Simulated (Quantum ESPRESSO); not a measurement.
Cs₂RbBiCl₆: field gradients at the nuclei

```
CELL_PARAMETERS angstrom
      0.00000     5.85696     5.85696
      5.85696     0.00000     5.85696
      5.85696     5.85696     0.00000
ATOMIC_POSITIONS crystal
  Cs 0.75000 0.75000 0.75000
  Cs 0.25000 0.25000 0.25000
  Rb 0.50000 0.50000 0.50000
  Bi 0.00000 0.00000 0.00000
  Cl 0.76770 0.23230 0.23230
  Cl 0.23230 0.76770 0.76770
  Cl 0.23230 0.76770 0.23230
  Cl 0.76770 0.23230 0.76770
  Cl 0.23230 0.23230 0.76770
  Cl 0.76770 0.76770 0.23230
```
The geometry is a computed Materials Project entry, not a measured one. It is Cs2RbBiCl6 in Fm-3m; whether this form has been observed was not checked. Stability against distortions was not tested.

Computed: field gradients by the PAW reconstruction of the field gradient on a scalar-relativistic PBE ground state (a modified build of Quantum ESPRESSO, JTH datasets), 25 Ha, k-mesh 4×4×4 through Γ.

| site | site symmetry | Vzz (10²¹ V/m²) | η_Q | ∣C_Q∣ (MHz) |
|---|---|---|---|---|
| Cs (atoms 1, 2) | -43m | 0 | – | 0 (¹³³Cs) |
| Rb (atom 3) | m-3m | 0 | – | 0 (⁸⁵Rb) |
| Bi (atom 4) | m-3m | 0 | – | 0 (²⁰⁹Bi) |
| Cl (atoms 5, 6, 7, 8, 9, 10) | 4mm | 8.54 | 0.00 | 16.9 (³⁵Cl) |

Quadrupole moments taken as inputs (sizes, barn, from the tables of PySCF and pymatgen): ¹³³Cs 0.00343, ⁸⁵Rb 0.276, ²⁰⁹Bi 0.516, ³⁵Cl 0.0817.

Convention: |Vzz| is the largest principal value, η_Q = (Vxx − Vyy)/Vzz, |C_Q| = |eQVzz/h|. Cores are frozen. Against all-electron runs on small test molecules, this scheme's |Vzz| missed by −3 to −9 % on Cl. Static lattice: thermal averaging is not included.
